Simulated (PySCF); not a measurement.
H$_{4}$O$_{4}$Zr, charge +1, doublet, at the geometry of the source list (the multiplicity is a formal guess) (core potentials on Zr); DF-BLYP/def2-SVP run with PySCF.

Here is a job for PySCF.
```python
from pyscf import gto, scf, dft

mol = gto.M(
    atom='''
Zr    0.031600   -0.206400   -0.017600
O     1.633800   -0.389200   -1.006600
H     2.305800    0.306700   -1.042600
O     0.382900    0.106200    1.807900
H     0.369700    1.005100    2.156400
O    -0.721800    1.404800   -0.660500
H    -1.107800    1.394500   -1.548900
O    -1.237600   -1.594300   -0.222100
H    -1.656700   -2.027400    0.533900
''',
    basis='def2-svp',
    ecp={'Zr': 'def2-svp'},
    charge=1,
    spin=1,
    verbose=4,
)

mf = dft.UKS(mol)
mf.xc = 'blyp'
mf = mf.density_fit(auxbasis='def2-universal-jkfit')
mf.kernel()
```

The log (banner, timings and long lists left out):

```
PySCF version 2.14.0

[INPUT] verbose = 4
[INPUT] num. atoms = 9
[INPUT] num. electrons = 47
[INPUT] charge = 1
[INPUT] spin (= nelec alpha-beta = 2S) = 1
[INPUT] symmetry False subgroup None
[INPUT] Mole.unit = angstrom
[INPUT] Symbol           X                Y                Z      unit          X                Y                Z       unit  Magmom
[INPUT]  1 Zr     0.031600000000  -0.206400000000  -0.017600000000 AA    0.059715345536  -0.390039472110  -0.033259179792 Bohr   0.0
[INPUT]  2 O      1.633800000000  -0.389200000000  -1.006600000000 AA    3.087434542314  -0.735481407681  -1.902198316987 Bohr   0.0
[INPUT]  3 H      2.305800000000   0.306700000000  -1.042600000000 AA    4.357330498022   0.579579002404  -1.970228457472 Bohr   0.0
[INPUT]  4 O      0.382900000000   0.106200000000   1.807900000000 AA    0.723576133096   0.200688914429   3.416435860601 Bohr   0.0
[INPUT]  5 H      0.369700000000   1.005100000000   2.156400000000 AA    0.698631748252   1.899363727800   4.075005415012 Bohr   0.0
[INPUT]  6 O     -0.721800000000   1.404800000000  -0.660500000000 AA   -1.364004316711   2.654687259789  -1.248164105275 Bohr   0.0
[INPUT]  7 H     -1.107800000000   1.394500000000  -1.548900000000 AA   -2.093438600793   2.635223080706  -2.926996794339 Bohr   0.0
[INPUT]  8 O     -1.237600000000  -1.594300000000  -0.222100000000 AA   -2.338725051762  -3.012790360394  -0.419708172266 Bohr   0.0
[INPUT]  9 H     -1.656700000000  -2.027400000000   0.533900000000 AA   -3.130709270567  -3.831230744943   1.008924777905 Bohr   0.0

nuclear repulsion = 216.227261606327
number of shells = 47
number of NR pGTOs = 181
number of NR cGTOs = 107
basis = def2-svp
ecp = {'Zr': 'def2-svp'}

******** <class 'pyscf.df.df_jk.DFUKS'> ********
method = DFUKS
initial guess = minao
damping factor = 0
level_shift factor = 0
DIIS = <class 'pyscf.scf.diis.CDIIS'>
diis_start_cycle = 1
diis_space = 8
diis_damp = 0
SCF conv_tol = 1e-09
SCF conv_tol_grad = None
SCF max_cycles = 50
direct_scf = False
number electrons alpha = 24  beta = 23
XC library pyscf.dft.libxc version 7.1.2
    S. Lehtola, C. Steigemann, M. J. T. Oliveira, and M. A. L. Marques,  SoftwareX 7, 1–5 (2018)
XC functionals = blyp
    A. D. Becke,  Phys. Rev. A 38, 3098 (1988)
    C. Lee, W. Yang, and R. G. Parr,  Phys. Rev. B 37, 785 (1988)
    B. Miehlich, A. Savin, H. Stoll, and H. Preuss,  Chem. Phys. Lett. 157, 200 (1989)
radial grids:
    Treutler-Ahlrichs [JCP 102, 346 (1995); DOI:10.1063/1.469408] (M4) radial grids

becke partition: Becke, JCP 88, 2547 (1988); DOI:10.1063/1.454033
pruning grids: <function nwchem_prune>
grids dens level: 3
symmetrized grids: False
atomic radii adjust function: <function treutler_atomic_radii_adjust>
small_rho_cutoff = 0
Set gradient conv threshold to 3.16228e-05
tot grids = 117952
init E= -344.354321700891

cycle= 1 E= -349.463279384368  delta_E= -5.11  |g|= 0.951  |ddm|= 3.32
cycle= 2 E= -348.810716950114  delta_E= 0.653  |g|= 1.49  |ddm|= 2.54
cycle= 3 E= -349.604956371202  delta_E= -0.794  |g|= 0.824  |ddm|= 1.69
cycle= 4 E= -349.741127804668  delta_E= -0.136  |g|= 0.533  |ddm|= 0.972
cycle= 5 E= -349.85125461972  delta_E= -0.11  |g|= 0.356  |ddm|= 0.986
cycle= 6 E= -349.76204245981  delta_E= 0.0892  |g|= 0.518  |ddm|= 0.91
cycle= 7 E= -349.881924176572  delta_E= -0.12  |g|= 0.234  |ddm|= 0.78
cycle= 8 E= -349.844302721482  delta_E= 0.0376  |g|= 0.345  |ddm|= 0.969
cycle= 9 E= -349.906694831111  delta_E= -0.0624  |g|= 0.12  |ddm|= 0.745
cycle= 10 E= -349.914438637313  delta_E= -0.00774  |g|= 0.0385  |ddm|= 0.198
cycle= 11 E= -349.891867850813  delta_E= 0.0226  |g|= 0.199  |ddm|=  0.5
cycle= 12 E= -349.909323089618  delta_E= -0.0175  |g|= 0.103  |ddm|= 0.227
cycle= 13 E= -349.913126217498  delta_E= -0.0038  |g|= 0.0636  |ddm|= 0.0796
cycle= 14 E= -349.914801117201  delta_E= -0.00167  |g|= 0.0346  |ddm|= 0.0607
cycle= 15 E= -349.915393800014  delta_E= -0.000593  |g|= 0.014  |ddm|= 0.0498
cycle= 16 E= -349.915379933346  delta_E= 1.39e-05  |g|= 0.0144  |ddm|= 0.0181
cycle= 17 E= -349.915495413858  delta_E= -0.000115  |g|= 0.00284  |ddm|= 0.0215
cycle= 18 E= -349.91549973779  delta_E= -4.32e-06  |g|= 0.000789  |ddm|= 0.00376
cycle= 19 E= -349.915500067465  delta_E= -3.3e-07  |g|= 0.000213  |ddm|= 0.00107
cycle= 20 E= -349.915500084746  delta_E= -1.73e-08  |g|= 0.000134  |ddm|= 0.000582
cycle= 21 E= -349.91550008301  delta_E= 1.74e-09  |g|= 0.00014  |ddm|= 0.00017
cycle= 22 E= -349.915500092822  delta_E= -9.81e-09  |g|= 4.99e-05  |ddm|= 0.000171
cycle= 23 E= -349.915500094115  delta_E= -1.29e-09  |g|= 1.66e-05  |ddm|= 0.000115
cycle= 24 E= -349.915500094086  delta_E= 2.82e-11  |g|= 1.77e-05  |ddm|= 9.7e-06
Extra cycle  E= -349.91549999667  delta_E= 9.74e-08  |g|= 0.000412  |ddm|= 0.00083
SCF not converged.
SCF energy = -349.91549999667 after 50 cycles  <S^2> = 0.75468276  2S+1 = 2.0046773
```

The run did not converge; its last values are not results.
